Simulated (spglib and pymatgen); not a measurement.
Space group P4/mbm (No. 127); a = 7.597 Å, b = 7.597 Å, c = 3.666 Å, α = 90.00°, β = 90.00°, γ = 90.00°

```json
[
 {"atom": "Dy", "site": "4h", "symmetry": "m.2m", "x": "0.1701", "y": "0.3299", "z": "0.5000"},
 {"atom": "Mg", "site": "2a", "symmetry": "4/m..", "x": "0.0000", "y": "0.0000", "z": "0.0000"},
 {"atom": "Cu", "site": "4g", "symmetry": "m.2m", "x": "0.3772", "y": "0.1228", "z": "0.0000"}
]
```

All Mg atoms are moved by 0.15 Å along [111], the rest is kept.

**Question.** Give the symmetry of the changed crystal and its independent sites.

**Answer.** Monoclinic, point group m (order 2, from 16), Pearson symbol mS20. Geometry alone; nothing is said of energy. Sites in one of the equivalent settings:

Space group Cm (No. 8); a = b = 10.743 Å, c = 3.666 Å, α = β = γ = 90.00°

```json
[
 {"atom": "Dy", "site": "2a", "symmetry": "m", "x": "0.6701", "y": "0.5000", "z": "0.5000"},
 {"atom": "Dy", "site": "2a", "symmetry": "m", "x": "0.3299", "y": "0.5000", "z": "0.5000"},
 {"atom": "Dy", "site": "4b", "symmetry": "1", "x": "0.5000", "y": "0.1701", "z": "0.5000"},
 {"atom": "Mg", "site": "4b", "symmetry": "1", "x": "0.2632", "y": "0.2500", "z": "0.0132"},
 {"atom": "Cu", "site": "2a", "symmetry": "m", "x": "0.6228", "y": "0.0000", "z": "0.0000"},
 {"atom": "Cu", "site": "2a", "symmetry": "m", "x": "0.3772", "y": "0.0000", "z": "0.0000"},
 {"atom": "Cu", "site": "4b", "symmetry": "1", "x": "0.0000", "y": "0.1228", "z": "0.0000"}
]
```

Coordinates from mp-1205987 of the Materials Project (computed, not measured). By spglib and pymatgen, symprec 0.01 Å.
